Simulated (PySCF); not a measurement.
Gas-phase reaction: 2 Ga(CH₃)₃ + H₂ → 2 GaH(CH₃)₂ + 2 CH₃

Computed with PySCF and rigid-rotor harmonic-oscillator thermochemistry at 1 bar. † marks an energy on the PBE0/def2-TZVP geometry and frequencies; other levels use their own. CCSD(T) freezes the core. 6-31G* has spherical d functions here. Open shells (unrestricted): CH₃ (multiplicity 2); the rest are closed-shell singlets. Ga: all electrons, no relativistic terms. GaH(CH₃)₂: computed as isolated molecules; such fragments, hydroxides, amides, oligomers or adducts are transient or little studied in the gas. CCSD(T) isn't extrapolated to the basis-set limit.

```json
[
 {"level": "CCSD(T)/def2-SVP†", "ΔH°(298 K), kJ": "367"},
 {"level": "HF/6-31G*", "ΔH°(298 K), kJ": "224"},
 {"level": "HF/def2-TZVP†", "ΔH°(298 K), kJ": "[?]"},
 {"level": "PBE/def2-SVP", "ΔH°(298 K), kJ": "[?]"},
 {"level": "PBE/def2-TZVP†", "ΔH°(298 K), kJ": "390"},
 {"level": "PBE0/def2-QZVP†", "ΔH°(298 K), kJ": "[?]"},
 {"level": "PBE0/def2-TZVP", "ΔH°(298 K), kJ": "378"},
 {"level": "r2SCAN/def2-TZVP†", "ΔH°(298 K), kJ": "[?]"},
 {"level": "LDA/def2-TZVP†", "ΔH°(298 K), kJ": "470"},
 {"level": "ωB97X-V/def2-TZVP†", "ΔH°(298 K), kJ": "395"}
]
```

Task: Complete the blanks.

Result: 
- HF/def2-TZVP†, ΔH°(298 K), kJ: 223
- PBE/def2-SVP, ΔH°(298 K), kJ: 393
- PBE0/def2-QZVP†, ΔH°(298 K), kJ: 377
- r2SCAN/def2-TZVP†, ΔH°(298 K), kJ: 361
